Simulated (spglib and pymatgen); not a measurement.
## Dy5SbAu2: one structure

```
CELL_PARAMETERS angstrom
     -4.02237     4.02237     6.47963
      4.02237    -4.02237     6.47963
      4.02237     4.02237    -6.47963
ATOMIC_POSITIONS crystal
  Dy 0.50000 0.50000 0.00000
  Dy 0.00000 0.00000 0.00000
  Dy 0.51392 0.01392 0.81144
  Dy 0.48608 0.98608 0.18856
  Dy 0.01392 0.20248 0.50000
  Dy 0.98608 0.79752 0.50000
  Dy 0.20248 0.70248 0.18856
  Dy 0.79752 0.29752 0.81144
  Dy 0.70248 0.51392 0.50000
  Dy 0.29752 0.48608 0.50000
  Sb 0.25000 0.25000 0.00000
  Sb 0.75000 0.75000 0.00000
  Au 0.13709 0.63709 0.77418
  Au 0.86291 0.36291 0.22582
  Au 0.63709 0.86291 0.50000
  Au 0.36291 0.13709 0.50000
```

Q: Give it as an XYZ file.

A: 
```xyz
16
Lattice="-4.0224 4.0224 6.4796 4.0224 -4.0224 6.4796 4.0224 4.0224 -6.4796" Properties=species:S:1:pos:R:3 pbc="T T T"
Dy     0.0000     0.0000     6.4796
Dy     0.0000     0.0000     0.0000
Dy     1.2527     5.2751    -1.8376
Dy     2.7696    -1.2527     8.3173
Dy     2.7696     1.2527    -1.8376
Dy     1.2527     2.7696     8.3173
Dy     2.7696    -1.2527     4.6420
Dy     1.2527     5.2751     1.8376
Dy     1.2527     2.7696     4.6420
Dy     2.7696     1.2527     1.8376
Sb     0.0000     0.0000     3.2398
Sb     0.0000     0.0000     9.7194
Au     5.1252     1.1029     0.0000
Au    -1.1029     2.9195     6.4796
Au     2.9195     1.1029     6.4796
Au     1.1029     2.9195     0.0000
```

Coordinates from mp-1181498 of the Materials Project (computed, not measured). (spglib and pymatgen; tolerance 0.01 Å.)
